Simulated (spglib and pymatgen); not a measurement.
```
CELL_PARAMETERS angstrom
     -4.93654     4.93654     5.02796
      4.93654    -4.93654     5.02796
      4.93654     4.93654    -5.02796
ATOMIC_POSITIONS crystal
  Ce 0.64681 0.64681 0.00000
  Ce 0.35319 0.35319 0.00000
  Mg 0.00000 0.00000 0.00000
  Mg 0.82415 0.50000 0.32415
  Mg 0.50000 0.82415 0.32415
  Mg 0.17585 0.50000 0.67585
  Mg 0.50000 0.17585 0.67585
  Mg 0.28421 0.28421 0.43180
  Mg 0.71579 0.14759 0.00000
  Mg 0.85241 0.85241 0.56820
  Mg 0.14759 0.71579 0.00000
  Mg 0.11071 0.86332 0.35269
  Mg 0.13668 0.48937 0.24739
  Mg 0.51063 0.75802 0.64731
  Mg 0.24198 0.88929 0.75261
  Mg 0.88929 0.24198 0.75261
  Mg 0.86332 0.11071 0.35269
  Mg 0.48937 0.13668 0.24739
  Mg 0.75802 0.51063 0.64731
  Ru 0.16920 0.16920 0.66918
  Ru 0.83080 0.49998 0.00000
  Ru 0.50002 0.50002 0.33082
  Ru 0.49998 0.83080 0.00000
```

**Question.** Determine the space group and list the independent atoms.

**Answer.** Tetragonal, point group -42m, Pearson symbol tI46; the primitive cell holds 23 atoms. Sites, in one of the equivalent choices of origin:

Space group I-42m (No. 121); a = b = 9.8731 Å, c = 10.0559 Å, α = β = γ = 90.00°

```tsv
atom	site	symmetry	x	y	z
Ce	4e	2.mm	0.0000	0.0000	0.3532
Mg	2a	-42m	0.0000	0.0000	0.0000
Mg	8g	.2.	0.1758	0.5000	0.0000
Mg	8i	..m	0.2159	0.2159	0.0683
Mg	16j	1	0.0526	0.7000	0.1893
Ru	8i	..m	0.1654	0.1654	0.3346
```

The structure is the DFT-relaxed one (GGA, GGA+U or r2SCAN) of Materials Project entry mp-1191224. By spglib and pymatgen, symprec 0.01 Å.
